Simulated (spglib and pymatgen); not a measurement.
# Nd(CoP)₂: one structure

A powder of Nd(CoP)₂ is tetragonal.

Simulated powder pattern, Cu Kα, λ = 1.54184 Å (kinematic, ideal powder, no thermal factors, no anomalous dispersion; the 18 strongest lines at most, above 1 %, up to 2θ = 90°):

```
2θ (°)  I/Imax (%)
------  ----------
24.65           46
32.57          7.1
35.99           65
36.83           18
37.55          100
46.73           42
52.44           15
53.54           12
60.36           28
60.93           15
66.81           23
68.24           13
72.85           12
73.76          2.3
78.36          4.0
79.64          6.3
80.14          6.7
80.59           20
```

Q: Index the lines and give the lattice centring and cell parameters.

A: Centring I, a = 3.8874 Å, b = 3.8874 Å, c = 9.7627 Å, α = 90.00°, β = 90.00°, γ = 90.00°. Lines: 24.65° (101), 32.57° (110), 35.99° (103), 36.83° (004), 37.55° (112), 46.73° (200), 52.44° (105), 53.54° (211), 60.36° (213), 60.93° (204), 66.81° (116), 68.24° (220), 72.85° (215), 73.76° (301), 78.36° (008), 79.64° (303), 80.14° (224), 80.59° (312). The structure behind the pattern has space group I4/mmm (No. 139); the lines alone need not fix it.

The structure is the DFT-relaxed one (GGA, GGA+U or r2SCAN) of Materials Project entry mp-5622. Worked out with spglib and pymatgen to 0.01 Å.
